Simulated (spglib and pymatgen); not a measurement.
# Hf$_{3}$TaFe$_{8}$ structure problem

The cell below is in an arbitrary setting: basis, origin, orientation and order of atoms are not standard.

```
Hf3TaFe8
1.0
   -8.02361    -0.11196     5.00526
  -10.34779    -4.25204     3.62818
    2.09625    -4.40121     0.82065
Fe Hf Ta
8 3 1
Direct
  0.19308   0.36488   0.32886
  0.02464   0.28111   0.24464
  0.86529   0.94476   0.91699
  0.52069   0.78506   0.74069
  0.86529   0.94476   0.41294
  0.36124   0.44881   0.41294
  0.19348   0.86468   0.82906
  0.52069   0.78506   0.24464
  0.39701   0.09625   0.93082
  0.98234   0.63691   0.72349
  0.74154   0.25731   0.10309
  0.64681   0.47135   0.55572
```

### Question
What is the symmetry of this crystal? Give space group, standard cell and sites.

### Answer
Trigonal, point group 3m, Pearson symbol hP12; the primitive cell holds 12 atoms. Sites, in one of the equivalent choices of origin:

Space group P3m1 (No. 156); a = 4.944 Å, b = 4.944 Å, c = 8.063 Å, α = 90.00°, β = 90.00°, γ = 120.00°

```tsv
atom	site	symmetry	x	y	z
Hf	1a	3m.	0.0000	0.0000	0.4411
Hf	1a	3m.	0.0000	0.0000	0.0615
Hf	1b	3m.	0.3333	0.6667	0.9355
Ta	1b	3m.	0.3333	0.6667	0.5604
Fe	1c	3m.	0.6667	0.3333	0.5004
Fe	1c	3m.	0.6667	0.3333	0.0002
Fe	3d	.m.	0.3307	0.1654	0.7480
Fe	3d	.m.	0.0027	0.5014	0.2523
```

Coordinates from mp-1224446 of the Materials Project (computed, not measured). (spglib and pymatgen; tolerance 0.01 Å.)
